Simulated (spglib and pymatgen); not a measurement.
Space group Cmcm (No. 63); a = 12.7597 Å, b = 7.3807 Å, c = 9.4183 Å, α = 90.00°, β = 90.00°, γ = 90.00°

| atom | site | symmetry | x | y | z |
|---|---|---|---|---|---|
| Tb | 8g | ..m | 0.1641 | 0.1672 | 0.2500 |
| Ga | 16h | 1 | 0.3331 | 0.3330 | 0.0727 |
| Ga | 8f | m.. | 0.0000 | 0.3355 | 0.0578 |
| Ga | 4c | m2m | 0.0000 | 0.1217 | 0.7500 |
| Ga | 8g | ..m | 0.3929 | 0.0577 | 0.2500 |
| Co | 4a | 2/m.. | 0.0000 | 0.0000 | 0.0000 |
| Co | 8e | 2.. | 0.3282 | 0.0000 | 0.0000 |

Question: Which reflections appear in the electron diffraction pattern down [112]?

Answer: one of each Friedel pair, out to 0.58 1/Å (kinematic intensities, thin crystal, no double diffraction; above 0.5 % of the strongest):

```csv
hkl,g (1/Å),d (Å),I (%)
0 2 -1,0.291,3.436,2.3
3 -1 -1,0.291,3.432,2.6
2 -2 0,0.313,3.194,1.8
3 1 -2,0.345,2.902,1.5
2 2 -2,0.378,2.644,2.0
4 0 -2,0.379,2.641,10
1 -3 1,0.427,2.340,3.5
4 -2 -1,0.428,2.338,11
1 3 -2,0.465,2.149,8.7
5 -1 -2,0.466,2.147,9.3
3 -3 0,0.470,2.130,100
4 2 -3,0.523,1.913,9.1
5 1 -3,0.523,1.913,1.3
2 -4 1,0.574,1.742,1.3
0 4 -2,0.582,1.718,5.4
6 -2 -2,0.583,1.716,6.1
```

Structure: Materials Project mp-1193699, relaxed with DFT. Worked out with spglib and pymatgen to 0.01 Å.
